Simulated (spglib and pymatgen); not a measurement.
## Re2Hg5O10 in P2₁/c

Space group P2₁/c (No. 14); a = 6.5253 Å, b = 11.6882 Å, c = 8.0718 Å, α = 90.00°, β = 99.02°, γ = 90.00°

```csv
atom,site,symmetry,x,y,z
Re,4e,1,0.6116,0.1552,0.0226
Hg,4e,1,0.0039,0.9114,0.3081
Hg,4e,1,0.1222,0.2183,0.3286
Hg,2d,-1,0.5000,0.0000,0.5000
O,4e,1,0.3957,0.1756,0.1213
O,4e,1,0.1946,0.0507,0.4398
O,4e,1,0.3050,0.7102,0.0331
O,4e,1,0.5435,0.4254,0.3410
O,4e,1,0.8168,0.0904,0.1551
```

Generate every atomic position in the conventional cell.

34 atoms, in fractional coordinates:

```json
[
 {"atom": "Re", "x": "0.3884", "y": "0.6552", "z": "0.4774"},
 {"atom": "Re", "x": "0.3884", "y": "0.8448", "z": "0.9774"},
 {"atom": "Re", "x": "0.6116", "y": "0.1552", "z": "0.0226"},
 {"atom": "Re", "x": "0.6116", "y": "0.3448", "z": "0.5226"},
 {"atom": "Hg", "x": "0.0039", "y": "0.5886", "z": "0.8081"},
 {"atom": "Hg", "x": "0.0039", "y": "0.9114", "z": "0.3081"},
 {"atom": "Hg", "x": "0.9961", "y": "0.0886", "z": "0.6919"},
 {"atom": "Hg", "x": "0.9961", "y": "0.4114", "z": "0.1919"},
 {"atom": "Hg", "x": "0.1222", "y": "0.2183", "z": "0.3286"},
 {"atom": "Hg", "x": "0.1222", "y": "0.2817", "z": "0.8286"},
 {"atom": "Hg", "x": "0.8778", "y": "0.7183", "z": "0.1714"},
 {"atom": "Hg", "x": "0.8778", "y": "0.7817", "z": "0.6714"},
 {"atom": "Hg", "x": "0.5000", "y": "0.0000", "z": "0.5000"},
 {"atom": "Hg", "x": "0.5000", "y": "0.5000", "z": "0.0000"},
 {"atom": "O", "x": "0.3957", "y": "0.1756", "z": "0.1213"},
 {"atom": "O", "x": "0.3957", "y": "0.3244", "z": "0.6213"},
 {"atom": "O", "x": "0.6043", "y": "0.6756", "z": "0.3787"},
 {"atom": "O", "x": "0.6043", "y": "0.8244", "z": "0.8787"},
 {"atom": "O", "x": "0.1946", "y": "0.0507", "z": "0.4398"},
 {"atom": "O", "x": "0.1946", "y": "0.4493", "z": "0.9398"},
 {"atom": "O", "x": "0.8054", "y": "0.5507", "z": "0.0602"},
 {"atom": "O", "x": "0.8054", "y": "0.9493", "z": "0.5602"},
 {"atom": "O", "x": "0.3050", "y": "0.7102", "z": "0.0331"},
 {"atom": "O", "x": "0.3050", "y": "0.7898", "z": "0.5331"},
 {"atom": "O", "x": "0.6950", "y": "0.2102", "z": "0.4669"},
 {"atom": "O", "x": "0.6950", "y": "0.2898", "z": "0.9669"},
 {"atom": "O", "x": "0.4565", "y": "0.5746", "z": "0.6590"},
 {"atom": "O", "x": "0.4565", "y": "0.9254", "z": "0.1590"},
 {"atom": "O", "x": "0.5435", "y": "0.0746", "z": "0.8410"},
 {"atom": "O", "x": "0.5435", "y": "0.4254", "z": "0.3410"},
 {"atom": "O", "x": "0.1832", "y": "0.5904", "z": "0.3449"},
 {"atom": "O", "x": "0.1832", "y": "0.9096", "z": "0.8449"},
 {"atom": "O", "x": "0.8168", "y": "0.0904", "z": "0.1551"},
 {"atom": "O", "x": "0.8168", "y": "0.4096", "z": "0.6551"}
]
```

The structure is the DFT-relaxed one (GGA, GGA+U or r2SCAN) of Materials Project entry mp-555759. Worked out with spglib and pymatgen to 0.01 Å.
